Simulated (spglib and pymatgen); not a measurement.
Simulated powder pattern, Co Kα, λ = 1.79026 Å (kinematic, ideal powder, no thermal factors, no anomalous dispersion; the 14 strongest lines at most, above 1 %, up to 2θ = 90°):

```csv
2θ (°),I/Imax (%)
22.66,65
23.95,100
26.22,15
26.37,98
27.08,47
36.24,18
39.79,15
40.58,50
42.13,28
43.17,36
46.27,26
49.30,16
52.76,23
64.36,15
```

Which structure gives this pattern?
A. K2Se, Fm-3m (No. 225), a = b = c = 7.6719 Å, α = β = γ = 90.00°
B. KF, Fm-3m (No. 225), a = b = c = 5.3088 Å, α = β = γ = 90.00°
C. K2Te, Fm-3m (No. 225), a = b = c = 8.1824 Å, α = β = γ = 90.00°
D. CsK2, P6₃/mmc (No. 194), a = b = 9.1124 Å, c = 15.4540 Å, α = β = 90.00°, γ = 120.00°

D, CsK2, P6₃/mmc (No. 194), a = b = 9.1124 Å, c = 15.4540 Å, α = β = 90.00°, γ = 120.00°

Other candidates: K2Se, DFT-relaxed, Materials Project mp-8426; KF, DFT-relaxed, Materials Project mp-463; K2Te, DFT-relaxed, Materials Project mp-1747.

Structure: Materials Project mp-30577, relaxed with DFT. (spglib and pymatgen; tolerance 0.01 Å.)
